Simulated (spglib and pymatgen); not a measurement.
## MnF₄: a form to analyse

This cell was written in a non-standard basis with a shifted origin.

```yaml
crystal:
  lattice:
    - [-1.50291, 7.71276, 5.13315]
    - [-9.17252, 8.62640, -0.19947]
    - [-0.18251, -9.37911, 0.30574]
  atoms:
    - { symbol: F, position: [0.07833, 0.55463, 0.17613] }
    - { symbol: F, position: [0.06792, 0.81019, 0.84800] }
    - { symbol: F, position: [0.47888, 0.82694, 0.29718] }
    - { symbol: F, position: [0.18048, 0.77248, 0.20118] }
    - { symbol: F, position: [0.87263, 0.75447, 0.37233] }
    - { symbol: F, position: [0.20710, 0.02981, 0.53786] }
    - { symbol: F, position: [0.83482, 0.06406, 0.44124] }
    - { symbol: F, position: [0.53296, 0.53280, 0.34870] }
    - { symbol: F, position: [0.88582, 0.27594, 0.39024] }
    - { symbol: F, position: [0.64576, 0.56752, 0.73590] }
    - { symbol: F, position: [0.62926, 0.27248, 0.64996] }
    - { symbol: F, position: [0.98608, 0.51225, 0.76838] }
    - { symbol: F, position: [0.81691, 0.58553, 0.42805] }
    - { symbol: F, position: [0.38920, 0.56406, 0.99562] }
    - { symbol: F, position: [0.21296, 0.82775, 0.54150] }
    - { symbol: F, position: [0.29258, 0.52981, 0.62334] }
    - { symbol: F, position: [0.19669, 0.28537, 0.20973] }
    - { symbol: F, position: [0.65431, 0.05463, 0.75211] }
    - { symbol: F, position: [0.09454, 0.06752, 0.18468] }
    - { symbol: F, position: [0.74206, 0.30720, 0.03716] }
    - { symbol: F, position: [0.45811, 0.25447, 0.95781] }
    - { symbol: F, position: [0.53326, 0.32694, 0.35156] }
    - { symbol: F, position: [0.79328, 0.80720, 0.08838] }
    - { symbol: F, position: [0.62071, 0.78537, 0.63375] }
    - { symbol: F, position: [0.48174, 0.03280, 0.29748] }
    - { symbol: F, position: [0.98244, 0.31019, 0.76252] }
    - { symbol: F, position: [0.06206, 0.01225, 0.84436] }
    - { symbol: F, position: [0.74176, 0.51306, 0.03430] }
    - { symbol: F, position: [0.40239, 0.08553, 0.01353] }
    - { symbol: F, position: [0.79614, 0.01306, 0.08868] }
    - { symbol: F, position: [0.44020, 0.77594, 0.94462] }
    - { symbol: F, position: [0.28894, 0.32775, 0.61748] }
    - { symbol: Mn, position: [0.49202, 0.42024, 0.80652] }
    - { symbol: Mn, position: [0.78276, 0.66116, 0.07958] }
    - { symbol: Mn, position: [0.49226, 0.17884, 0.30628] }
    - { symbol: Mn, position: [0.25110, 0.91976, 0.04744] }
    - { symbol: Mn, position: [0.78300, 0.41976, 0.57934] }
    - { symbol: Mn, position: [0.02392, 0.92024, 0.33842] }
    - { symbol: Mn, position: [0.52416, 0.67884, 0.33818] }
    - { symbol: Mn, position: [0.75086, 0.16116, 0.04768] }
```

Question: Determine the space group and list the independent atoms.

Answer: Tetragonal, point group 4/m, Pearson symbol tI80; the primitive cell holds 40 atoms. Sites, in one of the equivalent choices of origin:

Space group I4₁/a, origin choice 1 (No. 88); a = b = 12.5932 Å, c = 5.9329 Å, α = β = γ = 90.00°

| atom | site | symmetry | x | y | z |
|---|---|---|---|---|---|
| Mn | 16f | 1 | 0.1293 | 0.1205 | 0.1410 |
| F | 16f | 1 | 0.1314 | 0.4745 | 0.1522 |
| F | 16f | 1 | 0.1302 | 0.2674 | 0.1506 |
| F | 16f | 1 | 0.0279 | 0.1123 | 0.3323 |
| F | 16f | 1 | 0.2288 | 0.1134 | 0.3370 |

The structure is the DFT-relaxed one (GGA, GGA+U or r2SCAN) of Materials Project entry mp-541103. By spglib and pymatgen, symprec 0.01 Å.
